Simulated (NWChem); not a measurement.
# C₄H₅, doublet; SMILES C=[C]C=C

```xyz
9

C     -0.1818    -1.8894     0.0000
C      0.1514    -0.6283     0.0000
C      0.4999     0.6794     0.0000
C     -0.3822     1.7602     0.0000
H     -0.3301    -2.4488    -0.9340
H     -0.3301    -2.4488     0.9340
H      1.5776     0.8934     0.0000
H     -1.4633     1.6067     0.0000
H     -0.0031     2.7833     0.0000
```
Atoms are numbered in this order, from 1.

Program: NWChem. Pople sets run with spherical d functions. Spin-unrestricted. In the optimisation the excess spin sits in a" (Cs, its own frame). Geometry: optimised at PBE0/def2-SVP, spin-unrestricted. No stability test was run on the SCF state. Level: B3LYP/6-31G* with SMD (1 M gas to 1 M solution), gas-phase geometry. Reactions with the solvent are ignored.

```
solvent          dielectric constant  solvation free energy (kcal/mol)  cavity-dispersion-structure term (kcal/mol)  dipole in solution (D)
---------------  -------------------  --------------------------------  -------------------------------------------  ----------------------
water                           78.4                               1.4                                          4.1                    0.16
2-propanol                      19.3                              -1.6                                          1.1                    0.16
acetonitrile                    35.7                              -2.4                                          0.3                    0.16
chloroform                      4.71                              -3.0                                         -0.8                    0.15
ethylene glycol                 40.2                               1.2                                          3.9                    0.16
```
